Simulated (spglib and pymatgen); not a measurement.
Film: Gd(SiNi)2, I4/mmm (No. 139), a = b = 3.9690 Å, c = 9.5306 Å, α = β = γ = 90.00°.

Substrate: TiO2, P4₂/mnm (No. 136), a = b = 4.5998 Å, c = 2.9592 Å, α = β = γ = 90.00°; face (110).

How well do low-index faces of Gd(SiNi)2 match TiO2 (110)? Give a small common cell within about 3 % in length and 1 % in angle.

Several could match; the one computed here: lattice matching after Zur and McGill, cells up to 250 Å², about 3 % in length and 1 % in angle, strain as put on the film; geometry alone, chemistry at the interface ignored.

```
film face  film meshes  substrate meshes  area (Å²)  side 1 (Å)  side 2 (Å)  angle (°)  strain 1 (%)  strain 2 (%)
---------  -----------  ----------------  ---------  ----------  ----------  ---------  ------------  ------------
(001)               10                 8      154.0       11.01       14.29       78.2          -2.0          -0.1
(100)                6                12      231.0       11.84       19.52       90.0          -0.6          +2.4
(110)                6                 8      154.0       11.01       14.29       78.2          -2.0          -1.9
(101)               11                12      231.0       13.01       18.91       69.9          -0.1          +2.8
```

TiO2: The structure is the DFT-relaxed one (GGA, GGA+U or r2SCAN) of Materials Project entry mp-2657.

The structure is the DFT-relaxed one (GGA, GGA+U or r2SCAN) of Materials Project entry mp-20956. (spglib and pymatgen; tolerance 0.01 Å.)
